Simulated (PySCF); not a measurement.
Gas-phase reaction: H₃SiOH + HCOOH → CH₃Si(OH)₃

Energies from PySCF, thermal terms from the rigid-rotor harmonic-oscillator model, ideal gas at 1 bar. † marks an energy on the PBE0/def2-TZVP geometry and frequencies; other levels use their own. CCSD(T) freezes the core. 6-31G* has spherical d functions here. All species are closed-shell singlets. B3LYP is the form with VWN-RPA correlation. No R ln 2 is added for the mirror-image form of CH₃Si(OH)₃. H₃SiOH, CH₃Si(OH)₃: computed as isolated molecules; such fragments, hydroxides, amides, oligomers or adducts are transient or little studied in the gas. CCSD(T) isn't extrapolated to the basis-set limit. The harmonic model lacks anharmonicity and excited electronic states, which grow with temperature; levels with a mode under 35 cm⁻¹ are left out. Internal rotation in H₃SiOH, HCOOH, CH₃Si(OH)₃ is treated as a harmonic vibration of one conformer, which makes the entropy rough.

ΔH° and ΔS° at 298 K: B3LYP/6-31G* -311 kJ, -150 J/K; BLYP/def2-TZVP† -319 kJ, -153 J/K; CCSD(T)/def2-SVP† -308 kJ, -153 J/K.

### Question
With the heat capacities included, give log10 K (1 bar) at 500, 600, 800, 1000, 1400 K from B3LYP/6-31G*, BLYP/def2-TZVP†, CCSD(T)/def2-SVP†.

### Answer
| T (K) | B3LYP/6-31G* | BLYP/def2-TZVP† | CCSD(T)/def2-SVP† |
|---|---|---|---|
| 500 | 24.8 | 25.5 | 24.3 |
| 600 | 19.5 | 20.0 | 19.0 |
| 800 | 12.9 | 13.2 | 12.5 |
| 1000 | 9.0 | 9.2 | 8.6 |
| 1400 | 4.5 | 4.7 | 4.2 |
